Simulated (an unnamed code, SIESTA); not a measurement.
A SIESTA input for a self-consistent single point of ZrBrN (P1, 6 atoms in the cell) (DFT, GGA PBEsol, numerical atomic orbitals DZP, PseudoDojo PBEsol standard norm-conserving potentials (rewritten from UPF to PSML)):

```
# files in the folder: Zr.psml Br.psml N.psml (PseudoDojo PBEsol standard)
SystemName  ZrBrN
SystemLabel siesta

NumberOfAtoms                6
NumberOfSpecies              3
%block ChemicalSpeciesLabel
  1 40 Zr
  2 35 Br
  3 7 N
%endblock ChemicalSpeciesLabel
LatticeConstant              1.0 Ang
%block LatticeVectors
     3.547345000    0.000000000    0.000000000
     0.000000000    4.036904000    0.000000000
     0.000000000    0.000000000    8.841942000
%endblock LatticeVectors
AtomicCoordinatesFormat      Ang
%block AtomicCoordinatesAndAtomicSpecies
    -0.019439451    1.969003963    0.834078073  1
     1.747971985    0.023781401    7.955590366  1
    -0.067392460   -0.059039721    5.919096601  2
     1.805988813    2.074108795    2.958451900  2
    -0.004235530   -0.015158575    0.282411627  3
     1.858124142    2.062656099    8.576206275  3
%endblock AtomicCoordinatesAndAtomicSpecies

XC.functional                GGA
XC.authors                   PBEsol
PAO.BasisSize                DZP
PAO.EnergyShift              0.005 Ry
MeshCutoff                   400 Ry
%block kgrid.MonkhorstPack
    5   0   0  0.0
    0   4   0  0.0
    0   0   2  0.0
%endblock kgrid.MonkhorstPack
OccupationFunction           FD
ElectronicTemperature        10 K

MaxSCFIterations             150
SCF.Mixer.Method             Pulay
SCF.Mixer.Weight             0.2
SCF.Mixer.History            8
SCF.DM.Tolerance             1.0E-04
Diag.ParallelOverK           true
WriteForces                  true
```

Problem. Write the same calculation as an input for the unnamed code.

Solution. This is the input that was run; spellings and numerical settings could be chosen otherwise.

Input for the unnamed code:
```yaml
# ZrBrN
crystal:
  lattice:
    - [3.54734500, 0.00000000, 0.00000000]
    - [0.00000000, 4.03690400, 0.00000000]
    - [0.00000000, 0.00000000, 8.84194200]
  atoms:
    - { symbol: Zr, position: [-0.00548000, 0.48775100, 0.09433200] }
    - { symbol: Zr, position: [0.49275500, 0.00589100, 0.89975600] }
    - { symbol: Br, position: [-0.01899800, -0.01462500, 0.66943400] }
    - { symbol: Br, position: [0.50911000, 0.51378700, 0.33459300] }
    - { symbol: N, position: [-0.00119400, -0.00375500, 0.03194000] }
    - { symbol: N, position: [0.52380700, 0.51095000, 0.96994600] }
kpoints:
  mp_grid:
    grid: [5, 4, 2]
hamiltonian:
  xc: pbesol
  pseudopotentials:
    paw: { folder: ./paw }
    kind: paw
scf:
  occupations:
    method: fixed
output:
  forces: true
  eigenvalues: true
  stress: true
```

Basis, cutoffs, solver keys and any potentials are the target program's own. This input uses DFT, PBEsol, plane waves, PAW files made with PBE.

The starting cell comes from a database of computed structures (which also holds hypothetical and non-ambient phases and stackings), without a prior relaxation at this level. Its atoms were displaced at random from the sites of space group no. 59. For this run, on top of that: lattice scaled by 0.98.
